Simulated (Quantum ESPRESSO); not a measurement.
Output of a Quantum ESPRESSO run (abridged):

```
     Message from routine setup:
     using ibrav=0 with symmetry is DISCOURAGED, use correct ibrav instead
     G-vector sticks info
     --------------------
     sticks:   dense  smooth     PW     G-vecs:    dense   smooth      PW
     Sum         735     735    229                12623    12623    2171

     bravais-lattice index     =            0
     lattice parameter (alat)  =       5.7116  a.u.
     unit-cell volume          =     143.4310 (a.u.)^3
     number of atoms/cell      =            1
     number of atomic types    =            1
     number of electrons       =         3.00
     number of Kohn-Sham states=            6
     kinetic-energy cutoff     =      75.0000  Ry
     charge density cutoff     =     300.0000  Ry
     scf convergence threshold =      1.0E-11
     mixing beta               =       0.7000
     number of iterations used =            8  plain     mixing
     Exchange-correlation= PBE
                           (   1   4   3   4   0   0   0)

     crystal axes: (cart. coord. in units of alat)
               a(1) = (  -0.577350   0.577350   0.577350 )
               a(2) = (   0.577350  -0.577350   0.577350 )
               a(3) = (   0.577350   0.577350  -0.577350 )

     reciprocal axes: (cart. coord. in units 2 pi/alat)
               b(1) = (  0.000000  0.866025  0.866025 )
               b(2) = (  0.866025  0.000000  0.866025 )
               b(3) = (  0.866025  0.866025  0.000000 )

     ./Li.upf
     Pseudo is Norm-conserving, Zval =  3.0
     Using radial grid of 1944 points,  4 beta functions with:

     atomic species   valence    mass     pseudopotential
     Li                3.00     6.94000     Li( 1.00)

     48 Sym. Ops., with inversion, found

   Cartesian axes

     site n.     atom                  positions (alat units)
         1        Li     tau(   1) = (   0.0000000   0.0000000   0.0000000  )

     number of k points=    56  Gaussian smearing, width (Ry)=  0.0100
                       cart. coord. in units 2pi/alat
        k(    1) = (   0.0000000   0.0000000   0.0000000), wk =   0.0015026
        k(    2) = (   0.0787296   0.0787296   0.0000000), wk =   0.0180316
        k(    3) = (   0.1574592   0.1574592   0.0000000), wk =   0.0180316
   [... 53 lines left out ...]

     Dense  grid:    12623 G-vectors     FFT dimensions: (  32,  32,  32)

     Initial potential from superposition of free atoms

     starting charge       2.9954, renormalised to       3.0000

     Self-consistent Calculation

     iteration #  1     ecut=    75.00 Ry     beta= 0.70
     Davidson diagonalization with overlap
     ethr =  1.00E-02,  avg # of iterations =  6.7

     Threshold (ethr) on eigenvalues was too large:
     Diagonalizing with lowered threshold

     Davidson diagonalization with overlap
     ethr =  9.67E-06,  avg # of iterations =  5.0

     total energy              =     -14.40869095 Ry
     estimated scf accuracy    <       0.00028219 Ry

     iteration #  2     ecut=    75.00 Ry     beta= 0.70
     Davidson diagonalization with overlap
     ethr =  9.41E-06,  avg # of iterations =  1.0

     total energy              =     -14.40869631 Ry
     estimated scf accuracy    <       0.00001786 Ry

     iteration #  3     ecut=    75.00 Ry     beta= 0.70
     Davidson diagonalization with overlap
     ethr =  5.95E-07,  avg # of iterations =  1.1

     total energy              =     -14.40869714 Ry
     estimated scf accuracy    <       0.00000019 Ry

     iteration #  4     ecut=    75.00 Ry     beta= 0.70
     Davidson diagonalization with overlap
     ethr =  6.50E-09,  avg # of iterations =  1.1

     total energy              =     -14.40869715 Ry
     estimated scf accuracy    <          8.1E-10 Ry

     iteration #  5     ecut=    75.00 Ry     beta= 0.70
     Davidson diagonalization with overlap
     ethr =  2.69E-11,  avg # of iterations =  1.9

     End of self-consistent calculation

          k = 0.0000 0.0000 0.0000 (  1553 PWs)   bands (ev):

   -45.7880  -2.7054  14.9244  14.9245  14.9245  19.6107

          k = 0.0787 0.0787 0.0000 (  1543 PWs)   bands (ev):

   -45.7867  -2.5514  13.8977  14.2356  14.6663  17.9241

   [... 54 blocks of this kind left out ...]

     the Fermi energy is     0.8254 ev

!    total energy              =     -14.40869715 Ry
     estimated scf accuracy    <          2.0E-12 Ry
     smearing contrib. (-TS)   =      -0.00029636 Ry
     internal energy E=F+TS    =     -14.40840079 Ry

     The total energy is F=E-TS. E is the sum of the following terms:
     one-electron contribution =      -9.73392694 Ry
     hartree contribution      =       3.62396192 Ry
     xc contribution           =      -3.33219088 Ry
     ewald contribution        =      -4.96624489 Ry

     convergence has been achieved in   5 iterations

     Forces acting on atoms (cartesian axes, Ry/au):

     atom    1 type  1   force =     0.00000000    0.00000000    0.00000000

     Total force =     0.000000     Total SCF correction =     0.000000

          total   stress  (Ry/bohr**3)                   (kbar)     P=       -6.29
  -0.00004274   0.00000000   0.00000000           -6.29        0.00        0.00
   0.00000000  -0.00004274   0.00000000            0.00       -6.29        0.00
   0.00000000   0.00000000  -0.00004274            0.00        0.00       -6.29

   JOB DONE.
```

**Question.** What input produced this log?

**Answer.** Other spellings and defaults could give the same log, and not every line can be read from it. The input that was run (DFT, PBE, plane waves, PseudoDojo standard norm-conserving (PBE) pseudopotentials):

```fortran
&CONTROL
    calculation = 'scf'
    prefix = 'pwscf'
    outdir = './out'
    pseudo_dir = './'
    tprnfor = .true.
    tstress = .true.
/
&SYSTEM
    ibrav = 0
    nat = 1
    ntyp = 1
    ecutwfc = 75
    occupations = 'smearing'
    smearing = 'gaussian'
    degauss = 0.0099958
/
&ELECTRONS
    conv_thr = 1.0e-11
/
ATOMIC_SPECIES
Li     6.9400  Li.upf
ATOMIC_POSITIONS {alat}
Li    0.0000000000    0.0000000000    0.0000000000
K_POINTS {automatic}
11 11 11  0 0 0
CELL_PARAMETERS {angstrom}
  -1.7450000000     1.7450000000     1.7450000000
   1.7450000000    -1.7450000000     1.7450000000
   1.7450000000     1.7450000000    -1.7450000000
```

The starting cell has typed, rounded lattice constants, without a prior relaxation at this level.
